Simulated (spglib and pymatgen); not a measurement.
## Sm$_{3}$(Al$_{3}$Os)$_{4}$: one structure

The cell below is in an arbitrary setting: basis, origin, orientation and order of atoms are not standard.

```yaml
crystal:
  lattice:
    - [4.41360, -7.64457, 0.00000]
    - [4.41360, -7.64457, -9.60203]
    - [8.82719, 0.00000, 9.60203]
  atoms:
    - { symbol: Al, position: [0.39090, 0.26613, 0.52293] }
    - { symbol: Al, position: [0.48282, 0.67756, 0.51622] }
    - { symbol: Al, position: [0.96273, 0.79891, 0.31369] }
    - { symbol: Al, position: [0.14888, 0.73686, 0.75164] }
    - { symbol: Al, position: [0.47276, 0.01425, 0.35291] }
    - { symbol: Al, position: [0.96271, 0.52430, 0.86296] }
    - { symbol: Al, position: [0.46273, 0.73686, 0.75164] }
    - { symbol: Al, position: [0.98282, 0.01425, 0.35291] }
    - { symbol: Al, position: [0.33506, 0.66201, 0.35291] }
    - { symbol: Al, position: [0.81495, 0.83538, 0.02628] }
    - { symbol: Al, position: [0.32500, 0.83538, 0.02628] }
    - { symbol: Al, position: [0.14888, 0.17481, 0.18959] }
    - { symbol: Al, position: [0.64888, 0.11276, 0.62754] }
    - { symbol: Al, position: [0.83503, 0.05071, 0.06549] }
    - { symbol: Al, position: [0.97276, 0.18762, 0.02628] }
    - { symbol: Al, position: [0.90686, 0.75017, 0.52293] }
    - { symbol: Al, position: [0.31495, 0.17206, 0.86296] }
    - { symbol: Al, position: [0.64888, 0.67481, 0.18959] }
    - { symbol: Al, position: [0.89090, 0.09946, 0.85626] }
    - { symbol: Al, position: [0.33503, 0.11276, 0.62754] }
    - { symbol: Al, position: [0.82500, 0.66201, 0.35291] }
    - { symbol: Al, position: [0.40686, 0.58350, 0.85626] }
    - { symbol: Al, position: [0.83506, 0.32532, 0.51622] }
    - { symbol: Al, position: [0.46271, 0.18762, 0.02628] }
    - { symbol: Os, position: [0.39888, 0.42481, 0.68959] }
    - { symbol: Os, position: [0.39888, 0.92481, 0.68959] }
    - { symbol: Os, position: [0.89888, 0.92481, 0.68959] }
    - { symbol: Os, position: [0.89888, 0.92481, 0.18959] }
    - { symbol: Os, position: [0.89888, 0.42481, 0.68959] }
    - { symbol: Os, position: [0.39888, 0.42481, 0.18959] }
    - { symbol: Os, position: [0.39888, 0.92481, 0.18959] }
    - { symbol: Os, position: [0.89888, 0.42481, 0.18959] }
    - { symbol: Sm, position: [0.64888, 0.48192, 0.99670] }
    - { symbol: Sm, position: [0.22757, 0.48192, 0.99670] }
    - { symbol: Sm, position: [0.57020, 0.36771, 0.38249] }
    - { symbol: Sm, position: [0.14888, 0.36771, 0.38249] }
    - { symbol: Sm, position: [0.72757, 0.78902, 0.80380] }
    - { symbol: Sm, position: [0.07020, 0.06060, 0.57538] }
```

Reduce this cell to its standard setting and name the space group.

Hexagonal, point group 6/mmm, Pearson symbol hP38; the primitive cell holds 38 atoms. Sites, in one of the equivalent choices of origin:

Space group P6₃/mmc (No. 194); a = b = 8.827 Å, c = 9.602 Å, α = β = 90.00°, γ = 120.00°

```tsv
atom	site	symmetry	x	y	z
Sm	6h	mm2	0.1929	0.3858	0.2500
Al	4f	3m.	0.3333	0.6667	0.0080
Al	12k	.m.	0.3266	0.1633	0.0739
Al	6h	mm2	0.5620	0.1241	0.2500
Al	2b	-6m2	0.0000	0.0000	0.2500
Os	6g	.2/m.	0.5000	0.5000	0.5000
Os	2a	-3m.	0.0000	0.0000	0.0000
```

Structure: Materials Project mp-1208935, relaxed with DFT. By spglib and pymatgen, symprec 0.01 Å.
